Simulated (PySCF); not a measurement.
Gas-phase reaction: 3 InBr + 3 BrCl → InCl3 + 2 InBr3

Method: PySCF energies (xtb for GFN2) plus ideal-gas RRHO corrections (1 bar). † marks an energy on the PBE0/def2-TZVP geometry and frequencies; other levels use their own. CCSD(T) freezes the core. All species are closed-shell singlets. In: scalar-relativistic def2 core potential, no spin-orbit coupling. Br: all electrons, no relativistic terms. CCSD(T) isn't extrapolated to the basis-set limit; its ΔH°(298 K) is -904.7 kJ in def2-SVP and -852.6 kJ in def2-TZVPP. The harmonic model lacks anharmonicity and excited electronic states, which grow with temperature; levels with a mode under 35 cm⁻¹ are left out. Soft modes under 120 cm⁻¹ make the harmonic entropy rough for InCl3, InBr3.

ΔH° and ΔS° at 298 K: CCSD(T)/def2-SVP† -905 kJ, -408 J/K; CCSD(T)/def2-TZVPP† -853 kJ, -408 J/K; GFN2-xTB -487 kJ, -384 J/K.

**Question.** With the heat capacities included, give log10 K (1 bar) at 600, 1000, 1400, 1600, 2000 K from CCSD(T)/def2-SVP†, CCSD(T)/def2-TZVPP†, GFN2-xTB.

**Answer.** 
```
T (K)  CCSD(T)/def2-SVP†  CCSD(T)/def2-TZVPP†  GFN2-xTB
-----  -----------------  -------------------  --------
600                 57.7                 53.2      22.6
1000                26.6                 23.9       6.0
1400                13.4                 11.5      -0.9
1600                 9.3                  7.6      -3.1
2000                 3.7                  2.3      -6.0
```
